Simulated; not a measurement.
A set of related cells and their volume per atom.

Cell A: W (bcc, Im-3m), 1 atom in the cell; spin state with PBE: run without spin, k-point mesh 26×26×26 on the run's own vectors.
```
CELL_PARAMETERS angstrom
     -1.59185     1.59185     1.59185
      1.59185    -1.59185     1.59185
      1.59185     1.59185    -1.59185
ATOMIC_POSITIONS crystal
  W  0.00000 0.00000 0.00000
```

Cell B: W (Pm-3n), 8 atoms in the cell; this is a structure built by hand that this text hasn't matched to a measured one; spin state with PBE: run without spin, k-point mesh 10×10×10 on the run's own vectors.
```
CELL_PARAMETERS angstrom
      5.07928     0.00000     0.00000
      0.00000     5.07928     0.00000
      0.00000     0.00000     5.07928
ATOMIC_POSITIONS crystal
  W  0.25000 0.00000 0.50000
  W  0.75000 0.00000 0.50000
  W  0.00000 0.50000 0.25000
  W  0.00000 0.50000 0.75000
  W  0.50000 0.25000 0.00000
  W  0.50000 0.75000 0.00000
  W  0.00000 0.00000 0.00000
  W  0.50000 0.50000 0.50000
```

Computed with an electronic-structure code (plane waves, PAW), the program's default PAW set. Each column's cells are at rest at that level. Cells are local rest points, mostly with their start's symmetry. The meshes named are those of the closing points.

Values (Å³):

```
cell    PBE  r2SCAN (own geometry)
----  -----  ---------------------
A     16.14                  15.91
B     16.38                  16.13
```

With PBE the value of B exceeds that of A by 0.24 Å³. With r2SCAN (own geometry) the value of B exceeds that of A by 0.22 Å³.

The program is a quantum-chemistry and plane-wave code.
